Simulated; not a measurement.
C4H9O, doublet, geometry from GFN2-xTB. Base run: B3LYP/STO-3G.

Here is a job for the program.
Input for the program:
```yaml
crystal:
  periodic: [false, false, false]
  atoms:
    - {symbol: C, position_ang: [-1.91749365, 0.27136339, 0.91708147]}
    - {symbol: C, position_ang: [-1.45837552, -0.34725089, -0.33715822]}
    - {symbol: C, position_ang: [0.03461261, -0.70995344, -0.30269269]}
    - {symbol: C, position_ang: [0.89825729, 0.54601038, -0.18453808]}
    - {symbol: O, position_ang: [2.27585914, 0.26174884, -0.15196252]}
    - {symbol: H, position_ang: [-1.66797388, -0.17919386, 1.85853213]}
    - {symbol: H, position_ang: [-2.55212501, 1.13418002, 0.91559884]}
    - {symbol: H, position_ang: [-1.65607333, 0.31466792, -1.18250624]}
    - {symbol: H, position_ang: [-2.01028401, -1.28284437, -0.52008981]}
    - {symbol: H, position_ang: [0.22785252, -1.36203861, 0.55386404]}
    - {symbol: H, position_ang: [0.30964028, -1.25083941, -1.21009209]}
    - {symbol: H, position_ang: [0.59254673, 1.10966869, 0.71039595]}
    - {symbol: H, position_ang: [0.75451549, 1.18620867, -1.05814605]}
    - {symbol: H, position_ang: [2.45302376, -0.32481654, 0.59198857]}
basis:
  gaussian:
    orbitals: STO-3G
hamiltonian:
  xc: b3lyp
magnetization: {spin_polarized: true, initial_magnetization: 1}
```

The bond that is stretched is that between atoms 7 and 1. A test that says stable can miss a lower solution.

The base run was repeated with changes; each row names its change, and settings that it needs were set with it.

```tsv
change	ΔE vs base (mEh)	<S^2>	stability test says
base	0.000	0.754	minimum
spin_polarized = on; lower_state_search = off	0.000	0.754	undecided (no full test)
spin_polarized = on; lower_state_search = standard	0.000	0.754	minimum
bond × 1.25	30.440	0.756	minimum
spin_polarized = on; lower_state_search = off; bond × 1.25	30.440	0.756	undecided (no full test)
spin_polarized = on; lower_state_search = standard; bond × 1.25	30.440	0.756	minimum
bond × 1.5	92.612	0.768	minimum
spin_polarized = on; lower_state_search = off; bond × 1.5	92.612	0.768	undecided (no full test)
spin_polarized = on; lower_state_search = standard; bond × 1.5	92.612	0.768	minimum
bond × 1.8	162.4	0.994	minimum
spin_polarized = on; lower_state_search = off; bond × 1.8	162.4	0.994	undecided (no full test)
spin_polarized = on; lower_state_search = standard; bond × 1.8	162.4	0.994	minimum
bond × 2.2	206.8	1.542	minimum
spin_polarized = on; lower_state_search = off; bond × 2.2	206.8	1.542	undecided (no full test)
spin_polarized = on; lower_state_search = standard; bond × 2.2	206.8	1.542	minimum
bond × 3.0	221.6	1.746	minimum
spin_polarized = on; lower_state_search = off; bond × 3.0	233.3	1.547	undecided (no full test)
spin_polarized = on; lower_state_search = standard; bond × 3.0	221.6	1.746	minimum
```

On stretching, the SCF can end on different states; <S^2> shows the spin contamination of each.
